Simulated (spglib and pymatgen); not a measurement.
LiB13C2: one structure

Space group Imma (No. 74); a = 5.6650 Å, b = 10.8087 Å, c = 8.0280 Å, α = 90.00°, β = 90.00°, γ = 90.00°

```csv
atom,site,symmetry,x,y,z
Li,4e,mm2,0.0000,0.2500,0.3022
B,8h,m..,0.0000,0.1667,0.0128
B,16j,1,0.2469,0.0718,0.5510
B,16j,1,0.1604,0.0689,0.1589
B,8h,m..,0.0000,0.5739,0.1777
B,4e,mm2,0.0000,0.2500,0.6359
C,8h,m..,0.0000,0.1195,0.6291
```

Primitive lattice vectors (Å):
```
-2.8325   5.4044   4.0140
 2.8325  -5.4044   4.0140
 2.8325   5.4044  -4.0140
```

### Question
Compute the reciprocal basis b1, b2, b3 (a_i·b_j = 2π δ_ij).

### Answer
rows in 1/Å:
```
0.0000  0.5813  0.7827
1.1091  0.0000  0.7827
1.1091  0.5813  0.0000
```

Zone volume 1.009 Å⁻³.

### Question
How many irreducible k-points remain of a Γ-centred 10×10×10 mesh, with time reversal?

### Answer
171 of 1000.

Structure: Materials Project mp-655591, relaxed with DFT. (spglib and pymatgen; tolerance 0.01 Å.)
